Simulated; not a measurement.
TiSi in Cmcm

```cif
data_Si4Ti4
_chemical_formula_sum 'Si4 Ti4'
_space_group_name_H-M_alt 'Cmcm'
_space_group_IT_number 63
_space_group_name_Hall '-C 2c 2'
_cell_length_a 3.52239
_cell_length_b 9.40028
_cell_length_c 3.60727
_cell_angle_alpha 90.000
_cell_angle_beta 90.000
_cell_angle_gamma 90.000
loop_
_atom_site_label
_atom_site_type_symbol
_atom_site_symmetry_multiplicity
_atom_site_Wyckoff_symbol
_atom_site_fract_x
_atom_site_fract_y
_atom_site_fract_z
_atom_site_occupancy
Si1 Si 4 c 0.00000 0.58343 0.25000 1
Ti1 Ti 4 c 0.00000 0.14423 0.75000 1
```

### Question
How many optical modes are there at Γ, of which symmetry, and which show in IR and Raman spectra?

### Answer
Point group mmm, 4 atoms in the primitive cell, 12 modes. Γ = 2Ag + 2B1g + 2B3g + 2B1u + 2B2u + 2B3u. Acoustic: B1u + B2u + B3u. IR active: B1u + B2u + B3u. Raman active: 2Ag + 2B1g + 2B3g. Silent: none. (Labels as in phonopy's character tables, standard setting.)

### Question
Can this crystal be polar, piezoelectric or chiral, and how many independent tensor components has it?

### Answer
```
Property                                                                                Value
------------------------  -------------------------------------------------------------------
Point group                                                                               mmm
Centre of inversion                                                                       yes
Chiral (Sohncke) group                                                                     no
Spontaneous polarisation                                                            forbidden
Dielectric tensor                                       3 independent; non-zero ε11, ε22, ε33
Piezoelectric tensor                                                                 all zero
Elastic tensor            9 independent; non-zero C11, C12, C13, C22, C23, C33, C44, C55, C66
```

(Cartesian frame: a along x, b in the xy plane; Voigt indices.)

Cell and atoms are relaxed ones (PBE, not spin-polarised, no dispersion term). The cell is a decorated prototype, which may or may not be a known phase. By spglib and pymatgen, symprec 0.01 Å.
